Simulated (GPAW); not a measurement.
Worked example: self-consistent single point of a (001) slab of MgO (cut from a parent of space group no. 225; 8 atoms in the cell) in GPAW.

Method of the run: GPAW 25.7.0 with PBE, LCAO dzp, GPAW PAW datasets PBE (gpaw-data 1.0.1).

```xyz
8
Lattice="2.9680 0.0000 0.0000 -2.9680 2.9680 0.0000 0.0000 0.0000 20.2960" Properties=species:S:1:pos:R:3 pbc="T T T"
Mg     0.0000     0.0000     9.0987
Mg    -1.4840     1.4840     7.0000
Mg     0.0000     0.0000    13.2960
Mg    -1.4840     1.4840    11.1974
O     -1.4840     1.4840     9.0987
O      0.0000     0.0000     7.0000
O     -1.4840     1.4840    13.2960
O      0.0000     0.0000    11.1974
```

Reference input (self-consistent single point, DFT PBE, LCAO dzp, GPAW PAW datasets PBE (gpaw-data 1.0.1)): mode = lcao; h = 0.2 Å; basis = dzp; xc = PBE; kpts = 5 5 1; mesh shift (steps) = 0 0 0; occupations.name = fermi-dirac; occupations.width = 0.02 eV; symmetry.symmorphic = false; symmetry.tolerance = 0.0005; maxiter = 100. This run's input differs from it in these lines:

```diff
@@ -18,3 +18,3 @@
 calc = GPAW(mode='lcao',
-            h=0.2,
+            h=0.141,
             basis='dzp',
```

Output (repeated stretches shortened):

```
     iter     time        total  log10-change:
                         energy   eigst   dens
iter:   1 --:--:--   -48.405589        c
iter:   2 --:--:--   -47.495377        c -1.10
iter:   3 --:--:--   -45.031457        c -1.14
iter:   4 --:--:--   -45.461244        c -1.45
iter:   5 --:--:--   -45.037689        c -1.47
iter:   6 --:--:--   -45.047131        c -2.43
iter:   7 --:--:--   -45.027997c       c -2.28
iter:   8 --:--:--   -45.027203c       c -3.00
iter:   9 --:--:--   -45.026964c       c -3.27
iter:  10 --:--:--   -45.026909c       c -3.60
iter:  11 --:--:--   -45.026903c       c -3.73
iter:  12 --:--:--   -45.026889c       c -3.75
iter:  13 --:--:--   -45.026889c       c -4.46c
Converged after 13 iterations.

Dipole moment: (-1.224548, -2.709466, 0.000860) |e|*Ang

Energy contributions relative to reference atoms: (reference = -29961.988759)

Kinetic:        +61.959667
Potential:      -51.628701
External:        +0.000000
XC:             -56.072432
Entropy (-ST):   -0.000000
Local:           +0.714577
SIC:             +0.000000
--------------------------
Free energy:    -45.026889
Extrapolated:   -45.026889

Showing only first 2 kpts
 Kpt  Band  Eigenvalues  Occupancy
  0    30     -0.79486    2.00000
  0    31     -0.77551    2.00000
  0    32      2.70237    0.00000
  0    33      2.98585    0.00000

  1    30     -1.11097    2.00000
  1    31     -1.04278    2.00000
  1    32      4.24927    0.00000
  1    33      4.26192    0.00000

Fermi level: -0.05797

Gap: 3.478 eV
Transition (v -> c):
   [... lines left out ...]
No difference between direct/indirect transitions
Energy (eV): -45.026889

Forces in eV/Ang:
  0 Mg   -0.00000   -0.00000    0.02256
  1 Mg    0.00000    0.00000    0.09514
  2 Mg    0.00000    0.00000   -0.09514
  3 Mg   -0.00000   -0.00000   -0.02256
  4 O     0.00000    0.00000    0.01115
  5 O    -0.00000    0.00000   -0.57913
  6 O    -0.00000   -0.00000    0.57913
  7 O     0.00000    0.00000   -0.01115
```

The run converged in 13 iterations. Against the reference run the free energy falls by 116 meV/atom, the largest force goes from 0.605 to 0.579 eV/Å and the gap on the mesh goes from 3.467 to 3.478 eV. The full log also holds: “site-packages/gpaw/utilities/gpts.py:44: UserWarning: Initial realspace grid (16,20,144) inconsistent with symmetries.”. The full log also holds: “site-packages/gpaw/utilities/gpts.py:71: UserWarning: Using symmetrized grid: (20,20,144).”.

The starting cell has typed, rounded lattice constants, without a prior relaxation at this level. The slab is cut from that crystal, and its faces are unrelaxed. Its lattice was rescaled by up to half a per cent. Spin polarisation is off, though cut faces can carry moments; a gap of a slab can lie between surface states. Values carry the incompleteness of an atom-centred basis.

Cost on one core of a shared machine: roughly 7 min.
